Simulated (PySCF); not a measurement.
Gas-phase reaction: 4 HCN + 3 H₂ ⇌ C₄H₁₀ (isobutane) + 4 N

Energies from PySCF, thermal terms from the rigid-rotor harmonic-oscillator model, ideal gas at 1 bar. 'Table' is the NASA 1993 thermochemical table (part measured, part estimated). † marks an energy on the PBE0/def2-TZVP geometry and frequencies; other levels use their own. MP2 and CCSD(T) freeze the core. Open shells (unrestricted): N (multiplicity 4); the rest are closed-shell singlets. B3LYP is the form with VWN-RPA correlation. MP2 isn't extrapolated to the basis-set limit; its ΔH°(298 K) is 1124.4 kJ in def2-SVP and 1240.3 kJ in def2-TZVPP. CCSD(T) isn't extrapolated to the basis-set limit. The harmonic model lacks anharmonicity and excited electronic states, which grow with temperature; levels with a mode under 35 cm⁻¹ are left out. Internal rotation in C₄H₁₀ (isobutane) is treated as a harmonic vibration of one conformer, which makes the entropy rough.

| level | ΔH°(298 K), kJ | minus table | ΔG°(1200 K), kJ |
|---|---|---|---|
| table | 1215.7 | - | 1581.5 |
| B3LYP/def2-TZVP† | 1277.3 | 61.6 | 1641.7 |
| BLYP/def2-TZVP† | 1439.0 | 223.3 | 1803.4 |
| CCSD(T)/def2-SVP† | 1032.4 | -183.3 | 1396.8 |
| MP2/def2-SVP† | 1124.4 | -91.3 | 1488.8 |
| PBE/def2-SVP | 1298.2 | 82.5 | 1665.3 |
| PBE0/def2-TZVP | 1130.6 | -85.1 | 1495.0 |
| ωB97M-V/def2-TZVP† | 1224.6 | 8.9 | 1589.0 |
